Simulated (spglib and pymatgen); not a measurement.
# YCu3Se2ClO8 in Pmmn

Space group Pmmn, origin choice 1 (No. 59); a = 6.370 Å, b = 9.570 Å, c = 7.064 Å, α = β = γ = 90.00°

| atom | site | symmetry | x | y | z |
|---|---|---|---|---|---|
| Y | 2a | mm2 | 0.0000 | 0.0000 | 0.2659 |
| Cu | 4c | -1 | 0.2500 | 0.2500 | 0.0000 |
| Cu | 2a | mm2 | 0.0000 | 0.0000 | 0.7948 |
| Se | 4e | m.. | 0.0000 | 0.3104 | 0.5901 |
| Cl | 2b | mm2 | 0.0000 | 0.5000 | 0.1485 |
| O | 4e | m.. | 0.5000 | 0.3619 | 0.0030 |
| O | 4e | m.. | 0.0000 | 0.1295 | 0.5740 |
| O | 8g | 1 | 0.2873 | 0.1620 | 0.2607 |

Task: Decompose the zone-centre vibrations into irreducible representations and say which are IR or Raman active.

Result: Point group mmm, 30 atoms in the primitive cell, 90 modes. Γ = 12Ag + 6B1g + 9B2g + 12B3g + 9Au + 15B1u + 15B2u + 12B3u. Acoustic: B1u + B2u + B3u. IR active: 14B1u + 14B2u + 11B3u. Raman active: 12Ag + 6B1g + 9B2g + 12B3g. Silent: 9Au. (Labels as in phonopy's character tables, standard setting.)

The structure is the DFT-relaxed one (GGA, GGA+U or r2SCAN) of Materials Project entry mp-581370. (spglib and pymatgen; tolerance 0.01 Å.)
